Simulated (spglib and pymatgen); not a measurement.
**Ce3Ni2Ge7 structure problem**

This cell was written in a non-standard basis with a shifted origin.

```yaml
crystal:
  lattice:
    - [0.00000, -25.27997, 0.00000]
    - [2.13120, -12.63998, 4.28282]
    - [-2.13120, -12.63998, 0.00000]
  atoms:
    - { symbol: Ce, position: [0.58478, 0.81590, 0.69289] }
    - { symbol: Ce, position: [0.76964, 0.31590, 0.19289] }
    - { symbol: Ce, position: [0.95450, 0.81590, 0.69289] }
    - { symbol: Ge, position: [0.18127, 0.81590, 0.69289] }
    - { symbol: Ge, position: [0.35780, 0.31590, 0.19289] }
    - { symbol: Ge, position: [0.18148, 0.31590, 0.19289] }
    - { symbol: Ge, position: [0.35801, 0.81590, 0.69289] }
    - { symbol: Ge, position: [0.76964, 0.81590, 0.69289] }
    - { symbol: Ge, position: [0.99176, 0.31590, 0.19289] }
    - { symbol: Ge, position: [0.54752, 0.31590, 0.19289] }
    - { symbol: Ni, position: [0.89836, 0.31590, 0.19289] }
    - { symbol: Ni, position: [0.64092, 0.31590, 0.19289] }
```

Q: Determine the space group and list the independent atoms.

A: Orthorhombic, point group mmm, Pearson symbol oS24; the primitive cell holds 12 atoms. Sites, in one of the equivalent choices of origin:

Space group Cmmm (No. 65); a = 4.2624 Å, b = 25.2800 Å, c = 4.2828 Å, α = β = γ = 90.00°

| atom | site | symmetry | x | y | z |
|---|---|---|---|---|---|
| Ce | 4j | m2m | 0.5000 | 0.1849 | 0.5000 |
| Ce | 2a | mmm | 0.0000 | 0.0000 | 0.0000 |
| Ni | 4i | m2m | 0.0000 | 0.1287 | 0.0000 |
| Ge | 4i | m2m | 0.0000 | 0.4118 | 0.0000 |
| Ge | 4i | m2m | 0.0000 | 0.2221 | 0.0000 |
| Ge | 4j | m2m | 0.5000 | 0.4116 | 0.5000 |
| Ge | 2c | mmm | 0.0000 | 0.5000 | 0.5000 |

Coordinates from mp-1213875 of the Materials Project (computed, not measured). Analysis: spglib and pymatgen, 0.01 Å.
